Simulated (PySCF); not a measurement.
Gas-phase reaction: 6 CH₃SiH₂ ⇌ 3 Si₂H₆ + 2 C₃H₆ (cyclic)

Computed with PySCF and rigid-rotor harmonic-oscillator thermochemistry at 1 bar. † marks an energy on the PBE0/def2-TZVP geometry and frequencies; other levels use their own. 6-31G* has spherical d functions here. Open shells (unrestricted): CH₃SiH₂ (multiplicity 2); the rest are closed-shell singlets. CH₃SiH₂: computed as isolated molecules; such fragments, hydroxides, amides, oligomers or adducts are transient or little studied in the gas.

PBE0/def2-SVP† gives ΔH°(298 K) = -510 kJ.

**Question.** What do HF/6-31G*, ωB97X-V/def2-TZVP†, PBE0/def2-QZVP† give?

**Answer.** HF/6-31G*: -323 kJ; ωB97X-V/def2-TZVP†: -568 kJ; PBE0/def2-QZVP†: -482 kJ. For scale, ΔH°(298 K) is -510 kJ at this level, -543 kJ at ωB97M-V/def2-TZVP†, and runs from -589 to -303 kJ over the 19 levels computed.
